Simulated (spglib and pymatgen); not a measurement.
Na₂Zn(SnS₃)₂ in Fdd2

```cif
data_Na16S48Sn16Zn8
_chemical_formula_sum 'Na16 Zn8 Sn16 S48'
_space_group_name_H-M_alt 'Fdd2'
_space_group_IT_number 43
_space_group_name_Hall 'F 2 -2d'
_cell_length_a 13.18360
_cell_length_b 23.99303
_cell_length_c 7.42222
_cell_angle_alpha 90.000
_cell_angle_beta 90.000
_cell_angle_gamma 90.000
loop_
_atom_site_label
_atom_site_type_symbol
_atom_site_symmetry_multiplicity
_atom_site_Wyckoff_symbol
_atom_site_fract_x
_atom_site_fract_y
_atom_site_fract_z
_atom_site_occupancy
Na1 Na 16 b 0.08045 0.20259 0.42731 1
Zn1 Zn 8 a 0.00000 0.00000 0.66608 1
Sn1 Sn 16 b 0.12637 0.36141 0.18801 1
S1 S 16 b 0.21232 0.17158 0.73449 1
S2 S 16 b 0.19548 0.11425 0.24614 1
S3 S 16 b 0.10452 0.26637 0.09923 1
```

Q: Decompose the zone-centre vibrations into irreducible representations and say which are IR or Raman active.

A: Point group mm2, 22 atoms in the primitive cell, 66 modes. Γ = 16A1 + 16A2 + 17B1 + 17B2. Acoustic: A1 + B1 + B2. IR active: 15A1 + 16B1 + 16B2. Raman active: 15A1 + 16A2 + 16B1 + 16B2. Silent: none. (Labels as in phonopy's character tables, standard setting.)

The structure is the DFT-relaxed one (GGA, GGA+U or r2SCAN) of Materials Project entry mp-1190487. (spglib and pymatgen; tolerance 0.01 Å.)
